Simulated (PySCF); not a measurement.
PySCF input for Be(GeH3)2 (BeGe2H6), SMILES [GeH3][Be][GeH3], PBE/def2-TZVPD. The structure is a stationary point at PBE-D3(BJ)/def2-SVP. The structure was generated by enumeration; whether it is a known compound was not checked.

```python
import numpy as np
from pyscf import gto, scf, dft, lo
from pyscf.data import radii
from pyscf.prop.polarizability import rks as pol

mol = gto.M(
    atom='''
    Be    0.00000000   -0.00000000   -0.00000000
    Ge    0.00000000   -0.00000000   -2.20896321
    H     1.43336537   -0.03728306   -2.81664850
    H    -0.74897077   -1.22268930   -2.81664850
    H    -0.68439461    1.25997237   -2.81664850
    Ge    0.00000000    0.00000000    2.20896321
    H     1.43336537    0.03728306    2.81664851
    H    -0.74897077    1.22268930    2.81664850
    H    -0.68439461   -1.25997236    2.81664851
    ''',
    basis='def2-TZVPD',
    charge=0,
    spin=0,
    symmetry=True,
    max_memory=1600,
    verbose=4,
)
mf = dft.RKS(mol, xc='pbe').density_fit(auxbasis='def2-universal-jkfit')
mf.grids.level = 3
mf.conv_tol = 1e-10
mf.max_cycle = 100
mf.kernel()
mf.analyze()

# [left out here: the lines that compute and print the populations, bond orders and multipoles]
```

It prints:

```
PySCF version 2.14.0

[INPUT] verbose = 4
[INPUT] num. atoms = 9
[INPUT] num. electrons = 74
[INPUT] charge = 0
[INPUT] spin (= nelec alpha-beta = 2S) = 0
[INPUT] symmetry True subgroup None
[INPUT] Mole.unit = angstrom
[INPUT] Symbol           X                Y                Z      unit          X                Y                Z       unit  Magmom
[INPUT]  1 Be     0.000000000000   0.000000000000   0.000000000000 AA    0.000000000000   0.000000000000   0.000000000000 Bohr   0.0
[INPUT]  2 Ge     0.000000000000   0.000000000000  -2.208963210000 AA    0.000000000000   0.000000000000  -4.174335486140 Bohr   0.0
[INPUT]  3 H      1.433365370000  -0.037283060000  -2.816648500000 AA    2.708667985736  -0.070454772486  -5.322694254167 Bohr   0.0
[INPUT]  4 H     -0.748970770000  -1.222689300000  -2.816648500000 AA   -1.415349630605  -2.310547912436  -5.322694254167 Bohr   0.0
[INPUT]  5 H     -0.684394610000   1.259972370000  -2.816648500000 AA   -1.293318374029   2.381002703819  -5.322694254167 Bohr   0.0
[INPUT]  6 Ge     0.000000000000   0.000000000000   2.208963210000 AA    0.000000000000   0.000000000000   4.174335486140 Bohr   0.0
[INPUT]  7 H      1.433365370000   0.037283060000   2.816648510000 AA    2.708667985736   0.070454772486   5.322694273064 Bohr   0.0
[INPUT]  8 H     -0.748970770000   1.222689300000   2.816648500000 AA   -1.415349630605   2.310547912436   5.322694254167 Bohr   0.0
[INPUT]  9 H     -0.684394610000  -1.259972360000   2.816648510000 AA   -1.293318374029  -2.381002684922   5.322694273064 Bohr   0.0

nuclear repulsion = 274.758836873438
point group symmetry = D3, use subgroup C2
symmetry origin: [-5.10736789e-10  2.55368399e-10  5.10736786e-10]
symmetry axis x: [9.42782184e-11 1.00000000e+00 1.14195085e-10]
symmetry axis y: [ 2.11739676e-11 -1.14195085e-10  1.00000000e+00]
symmetry axis z: [ 1.00000000e+00 -9.42782184e-11 -2.11739676e-11]
num. orbitals of irrep A = 93
num. orbitals of irrep B = 91
number of shells = 76
number of NR pGTOs = 309
number of NR cGTOs = 184
basis = def2-TZVPD
ecp = {}


[settings echo left out]
init E= -4170.32707322655
HOMO (B) = -0.267026298767207  LUMO (A) = -0.112687353074462  gap/eV = 4.19978
cycle= 1 E= -4171.57355315124  delta_E= -1.25  |g|= 1.13  |ddm|=  2.7
HOMO (B) = -0.246119507574333  LUMO (A) = -0.101404107433683  gap/eV = 3.93791
cycle= 2 E= -4171.51505021953  delta_E= 0.0585  |g|= 1.44  |ddm|= 1.39
HOMO (B) = -0.226744276204813  LUMO (A) = -0.0892017873478608  gap/eV = 3.74272
cycle= 3 E= -4171.65263247336  delta_E= -0.138  |g|= 0.0674  |ddm|= 0.803
HOMO (B) = -0.239153074173348  LUMO (A) = -0.0964833807024297  gap/eV = 3.88224
cycle= 4 E= -4171.65389081094  delta_E= -0.00126  |g|= 0.0133  |ddm|=  0.1
HOMO (B) = -0.238183124978167  LUMO (A) = -0.0958091639835263  gap/eV = 3.87419
cycle= 5 E= -4171.65394430894  delta_E= -5.35e-05  |g|= 0.0024  |ddm|= 0.0181
HOMO (B) = -0.238308885995589  LUMO (A) = -0.0960738933673513  gap/eV = 3.87041
cycle= 6 E= -4171.65394668335  delta_E= -2.37e-06  |g|= 0.00109  |ddm|= 0.00417
HOMO (B) = -0.2381592467395  LUMO (A) = -0.0958949960669182  gap/eV = 3.87121
cycle= 7 E= -4171.65394719721  delta_E= -5.14e-07  |g|= 4.9e-05  |ddm|= 0.00152
HOMO (B) = -0.238157218118531  LUMO (A) = -0.0958955539935964  gap/eV = 3.87114
cycle= 8 E= -4171.65394719779  delta_E= -5.82e-10  |g|= 5.69e-06  |ddm|= 6.69e-05
HOMO (B) = -0.23815774016328  LUMO (A) = -0.0958960851490582  gap/eV = 3.87114
cycle= 9 E= -4171.65394719781  delta_E= -1.64e-11  |g|= 1.24e-06  |ddm|= 1.4e-05
HOMO (B) = -0.238157451983542  LUMO (A) = -0.0958957663345625  gap/eV = 3.87114
Extra cycle  E= -4171.65394719781  delta_E= -9.09e-13  |g|= 9.3e-07  |ddm|= 3.72e-06
converged SCF energy = -4171.65394719781
**** SCF Summaries ****
Total Energy =                       -4171.653947197809430
Nuclear Repulsion Energy =             274.758836873437929
One-electron Energy =                -6360.795121334520445
Two-electron Energy =                 1914.382337263273030
Two-electron Coulomb Energy =         2076.766939891914262
DFT Exchange-Correlation Energy =     -162.384602628641147
HOMO-LUMO gap [eV] =                     3.871137644050283
Wave-function symmetry = A
occupancy for each irrep:      A    B
                              19   18
**** MO energy ****
MO #1 (A #1), energy= -397.041411680661 occ= 2
MO #2 (B #1), energy= -397.041411168207 occ= 2
MO #3 (A #2), energy= -49.1506479098196 occ= 2
MO #4 (B #2), energy= -49.1506453196607 occ= 2
MO #5 (B #3), energy= -43.7635794124638 occ= 2
MO #6 (A #3), energy= -43.7635794090968 occ= 2
MO #7 (A #4), energy= -43.7635774803628 occ= 2
MO #8 (B #4), energy= -43.7635774769966 occ= 2
MO #9 (A #5), energy= -43.7632098566979 occ= 2
MO #10 (B #5), energy= -43.7631963380526 occ= 2
MO #11 (A #6), energy= -5.95344219855801 occ= 2
MO #12 (B #6), energy= -5.95344065356908 occ= 2
MO #13 (A #7), energy= -4.16898486020629 occ= 2
MO #14 (B #7), energy= -4.16898485938998 occ= 2
MO #15 (B #8), energy= -4.16897673272627 occ= 2
[...]
pop of  0 Be 3dz^2        0.00288
pop of  0 Be 3dxz         0.00013
pop of  0 Be 3dx2-y2      0.00009
pop of  1 Ge 1s           1.99998
pop of  1 Ge 2s           1.99965
pop of  1 Ge 3s           1.99892
pop of  1 Ge 4s           1.32623
pop of  1 Ge 5s           0.00504
pop of  1 Ge 6s           0.00215
pop of  1 Ge 7s           0.00258
pop of  1 Ge 2px          1.99995
pop of  1 Ge 2py          1.99995
pop of  1 Ge 2pz          1.99995
pop of  1 Ge 3px          1.99981
pop of  1 Ge 3py          1.99981
pop of  1 Ge 3pz          1.99981
pop of  1 Ge 4px          0.91240
pop of  1 Ge 4py          0.91240
pop of  1 Ge 4pz          1.22623
pop of  1 Ge 5px          0.00340
pop of  1 Ge 5py          0.00340
pop of  1 Ge 5pz          0.00294
pop of  1 Ge 6px          0.00007
pop of  1 Ge 6py          0.00007
pop of  1 Ge 6pz          0.00025
pop of  1 Ge 3dxy         1.99869
pop of  1 Ge 3dyz         1.99869
pop of  1 Ge 3dz^2        1.99878
pop of  1 Ge 3dxz         1.99869
pop of  1 Ge 3dx2-y2      1.99869
pop of  1 Ge 4dxy         0.00209
pop of  1 Ge 4dyz         0.00092
pop of  1 Ge 4dz^2        0.00633
pop of  1 Ge 4dxz         0.00092
pop of  1 Ge 4dx2-y2      0.00209
pop of  1 Ge 5dxy         0.00076
pop of  1 Ge 5dyz         0.00033
pop of  1 Ge 5dz^2        0.00924
pop of  1 Ge 5dxz         0.00033
pop of  1 Ge 5dx2-y2      0.00076
pop of  1 Ge 6dxy         0.00019
pop of  1 Ge 6dyz         0.00071
pop of  1 Ge 6dz^2        0.00027
pop of  1 Ge 6dxz         0.00071
pop of  1 Ge 6dx2-y2      0.00019
pop of  1 Ge 7dxy         0.00006
pop of  1 Ge 7dyz         0.00023
pop of  1 Ge 7dz^2        0.00101
pop of  1 Ge 7dxz         0.00023
pop of  1 Ge 7dx2-y2      0.00006
pop of  1 Ge 4f-3         0.00000
pop of  1 Ge 4f-2         0.00003
pop of  1 Ge 4f-1         0.00009
pop of  1 Ge 4f+0         0.00350
pop of  1 Ge 4f+1         0.00009
pop of  1 Ge 4f+2         0.00003
pop of  1 Ge 4f+3         0.00069
pop of  2 H 1s            1.01561
pop of  2 H 2s            0.00259
pop of  2 H 3s            0.00034
pop of  2 H 2px           0.00106
pop of  2 H 2py           0.00014
pop of  2 H 2pz           0.00037
pop of  2 H 3px           0.00063
pop of  2 H 3py           0.00053
pop of  2 H 3pz           0.00035
pop of  3 H 1s            1.01561
pop of  3 H 2s            0.00259
pop of  3 H 3s            0.00034
pop of  3 H 2px           0.00039
pop of  3 H 2py           0.00081
pop of  3 H 2pz           0.00037
pop of  3 H 3px           0.00056
pop of  3 H 3py           0.00060
pop of  3 H 3pz           0.00035
pop of  4 H 1s            1.01561
pop of  4 H 2s            0.00259
pop of  4 H 3s            0.00034
pop of  4 H 2px           0.00035
pop of  4 H 2py           0.00085
pop of  4 H 2pz           0.00037
pop of  4 H 3px           0.00055
pop of  4 H 3py           0.00061
pop of  4 H 3pz           0.00035
pop of  5 Ge 1s           1.99998
pop of  5 Ge 2s           1.99965
pop of  5 Ge 3s           1.99892
pop of  5 Ge 4s           1.32623
pop of  5 Ge 5s           0.00504
pop of  5 Ge 6s           0.00215
pop of  5 Ge 7s           0.00258
pop of  5 Ge 2px          1.99995
pop of  5 Ge 2py          1.99995
pop of  5 Ge 2pz          1.99995
pop of  5 Ge 3px          1.99981
pop of  5 Ge 3py          1.99981
pop of  5 Ge 3pz          1.99981
pop of  5 Ge 4px          0.91240
pop of  5 Ge 4py          0.91240
pop of  5 Ge 4pz          1.22623
pop of  5 Ge 5px          0.00340
pop of  5 Ge 5py          0.00340
pop of  5 Ge 5pz          0.00294
pop of  5 Ge 6px          0.00007
pop of  5 Ge 6py          0.00007
pop of  5 Ge 6pz          0.00025
pop of  5 Ge 3dxy         1.99869
pop of  5 Ge 3dyz         1.99869
pop of  5 Ge 3dz^2        1.99878
pop of  5 Ge 3dxz         1.99869
pop of  5 Ge 3dx2-y2      1.99869
pop of  5 Ge 4dxy         0.00209
pop of  5 Ge 4dyz         0.00092
pop of  5 Ge 4dz^2        0.00633
pop of  5 Ge 4dxz         0.00092
pop of  5 Ge 4dx2-y2      0.00209
pop of  5 Ge 5dxy         0.00076
pop of  5 Ge 5dyz         0.00033
pop of  5 Ge 5dz^2        0.00924
pop of  5 Ge 5dxz         0.00033
pop of  5 Ge 5dx2-y2      0.00076
pop of  5 Ge 6dxy         0.00019
pop of  5 Ge 6dyz         0.00071
pop of  5 Ge 6dz^2        0.00027
pop of  5 Ge 6dxz         0.00071
pop of  5 Ge 6dx2-y2      0.00019
pop of  5 Ge 7dxy         0.00006
pop of  5 Ge 7dyz         0.00023
pop of  5 Ge 7dz^2        0.00101
pop of  5 Ge 7dxz         0.00023
pop of  5 Ge 7dx2-y2      0.00006
pop of  5 Ge 4f-3         0.00000
pop of  5 Ge 4f-2         0.00003
pop of  5 Ge 4f-1         0.00009
pop of  5 Ge 4f+0         0.00350
pop of  5 Ge 4f+1         0.00009
pop of  5 Ge 4f+2         0.00003
pop of  5 Ge 4f+3         0.00069
pop of  6 H 1s            1.01561
pop of  6 H 2s            0.00259
pop of  6 H 3s            0.00034
pop of  6 H 2px           0.00106
pop of  6 H 2py           0.00014
pop of  6 H 2pz           0.00037
pop of  6 H 3px           0.00063
pop of  6 H 3py           0.00053
pop of  6 H 3pz           0.00035
pop of  7 H 1s            1.01561
pop of  7 H 2s            0.00259
pop of  7 H 3s            0.00034
pop of  7 H 2px           0.00039
pop of  7 H 2py           0.00081
pop of  7 H 2pz           0.00037
pop of  7 H 3px           0.00056
pop of  7 H 3py           0.00060
pop of  7 H 3pz           0.00035
pop of  8 H 1s            1.01561
pop of  8 H 2s            0.00259
pop of  8 H 3s            0.00034
pop of  8 H 2px           0.00035
pop of  8 H 2py           0.00085
pop of  8 H 2pz           0.00037
pop of  8 H 3px           0.00055
pop of  8 H 3py           0.00061
pop of  8 H 3pz           0.00035
 [note: PySCF takes these on meta-Lowdin orbitals]
 ** Mulliken atomic charges  **
charge of    0Be =      0.97055
charge of    1Ge =     -0.42039
charge of    2H =     -0.02163
charge of    3H =     -0.02163
charge of    4H =     -0.02163
charge of    5Ge =     -0.42039
charge of    6H =     -0.02163
charge of    7H =     -0.02163
charge of    8H =     -0.02163
Dipole moment(X, Y, Z, Debye): -0.00000,  0.00000, -0.00000
Mulliken charges [-0.0452 -0.1799  0.0675  0.0675  0.0675 -0.1799  0.0675  0.0675  0.0675] spin [0. 0. 0. 0. 0. 0. 0. 0. 0.]
lowdin charges [ 0.0494  0.521  -0.1819 -0.1819 -0.1819  0.521  -0.1819 -0.1819 -0.1819] spin [0. 0. 0. 0. 0. 0. 0. 0. 0.]
meta_lowdin charges [ 0.9706 -0.4204 -0.0216 -0.0216 -0.0216 -0.4204 -0.0216 -0.0216 -0.0216] spin [0. 0. 0. 0. 0. 0. 0. 0. 0.]
IAO charges [ 1.1525 -0.4378 -0.0461 -0.0461 -0.0461 -0.4378 -0.0461 -0.0461 -0.0461] spin [0. 0. 0. 0. 0. 0. 0. 0. 0.]
bond order Be1-Ge2: Mayer 0.989, Wiberg (Lowdin) 0.958
bond order Be1-H3: Mayer 0.031, Wiberg (Lowdin) 0.155
bond order Ge2-H3: Mayer 0.910, Wiberg (Lowdin) 1.006
bond order Be1-H4: Mayer 0.031, Wiberg (Lowdin) 0.155
bond order Ge2-H4: Mayer 0.910, Wiberg (Lowdin) 1.006
bond order H3-H4: Mayer 0.012, Wiberg (Lowdin) 0.146
bond order Be1-H5: Mayer 0.031, Wiberg (Lowdin) 0.155
bond order Ge2-H5: Mayer 0.910, Wiberg (Lowdin) 1.006
bond order H3-H5: Mayer 0.012, Wiberg (Lowdin) 0.146
bond order H4-H5: Mayer 0.012, Wiberg (Lowdin) 0.146
bond order Be1-Ge6: Mayer 0.989, Wiberg (Lowdin) 0.958
bond order Ge2-Ge6: Mayer 0.090, Wiberg (Lowdin) 0.133
bond order Be1-H7: Mayer 0.031, Wiberg (Lowdin) 0.155
bond order Ge6-H7: Mayer 0.910, Wiberg (Lowdin) 1.006
bond order Be1-H8: Mayer 0.031, Wiberg (Lowdin) 0.155
bond order Ge6-H8: Mayer 0.910, Wiberg (Lowdin) 1.006
bond order H7-H8: Mayer 0.012, Wiberg (Lowdin) 0.146
bond order Be1-H9: Mayer 0.031, Wiberg (Lowdin) 0.155
bond order Ge6-H9: Mayer 0.910, Wiberg (Lowdin) 1.006
bond order H7-H9: Mayer 0.012, Wiberg (Lowdin) 0.146
bond order H8-H9: Mayer 0.012, Wiberg (Lowdin) 0.146
dipole / D [-0.  0. -0.] traceless quadrupole (Buckingham) / D A [[ 4.2259 -0.      0.    ]
 [-0.      4.2258  0.    ]
 [ 0.      0.     -8.4517]]
ESP charges [ 0.4102 -0.1979 -0.0025 -0.0023 -0.0023 -0.1979 -0.0025 -0.0023 -0.0023]
Isotropic polarizability 96.5233458222
Polarizability anisotropy 42.9418660383
```

Self-consistency was reached.

Cost: around 70 core-seconds (rough).
